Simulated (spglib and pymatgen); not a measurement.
Space group Pnma (No. 62); a = 5.8844 Å, b = 3.6290 Å, c = 6.6789 Å, α = β = γ = 90.00°

| atom | site | symmetry | x | y | z |
|---|---|---|---|---|---|
| Fe | 4c | .m. | 0.3608 | 0.2500 | 0.0627 |
| Mo | 4c | .m. | 0.0268 | 0.7500 | 0.1727 |
| P | 4c | .m. | 0.2293 | 0.2500 | 0.3806 |

### Question
Do the factor-group analysis of the Γ-point phonons.

### Answer
Point group mmm, 12 atoms in the primitive cell, 36 modes. Γ = 6Ag + 3B1g + 6B2g + 3B3g + 3Au + 6B1u + 3B2u + 6B3u. Acoustic: B1u + B2u + B3u. IR active: 5B1u + 2B2u + 5B3u. Raman active: 6Ag + 3B1g + 6B2g + 3B3g. Silent: 3Au. (Labels as in phonopy's character tables, standard setting.)

The structure is the DFT-relaxed one (GGA, GGA+U or r2SCAN) of Materials Project entry mp-1102843. By spglib and pymatgen, symprec 0.01 Å.
